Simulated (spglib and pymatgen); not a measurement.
Simulated powder pattern, Co Kα, λ = 1.79026 Å (kinematic, ideal powder, no thermal factors, no anomalous dispersion; the 14 strongest lines at most, above 1 %, up to 2θ = 90°):

```csv
2θ (°),I/Imax (%)
20.34,86
33.28,34
36.69,43
41.29,83
41.37,42
43.20,39
49.98,38
52.57,35
53.58,85
54.28,35
54.43,100
56.77,35
65.04,62
66.57,41
```

Task: Pick the candidate that matches the pattern.
A) V2CoS4, C2/m (No. 12), a = 12.2386 Å, b = 3.2622 Å, c = 5.8119 Å, α = γ = 90.00°, β = 116.63°
B) VCoB3, Cmcm (No. 63), a = 2.9926 Å, b = 17.3906 Å, c = 2.9658 Å, α = β = γ = 90.00°
C) V2NiS4, C2/m (No. 12), a = 12.1407 Å, b = 3.2326 Å, c = 5.8441 Å, α = γ = 90.00°, β = 116.00°
D) Al(VS2)4, F-43m (No. 216), a = b = c = 9.7125 Å, α = β = γ = 90.00°

Result: A, V2CoS4, C2/m (No. 12), a = 12.2386 Å, b = 3.2622 Å, c = 5.8119 Å, α = γ = 90.00°, β = 116.63°

Other candidates: Al(VS2)4, DFT-relaxed, Materials Project mp-1103718; VCoB3, DFT-relaxed, Materials Project mp-10057; V2NiS4, DFT-relaxed, Materials Project mp-4909.

Coordinates from mp-1077935 of the Materials Project (computed, not measured). Analysis: spglib and pymatgen, 0.01 Å.
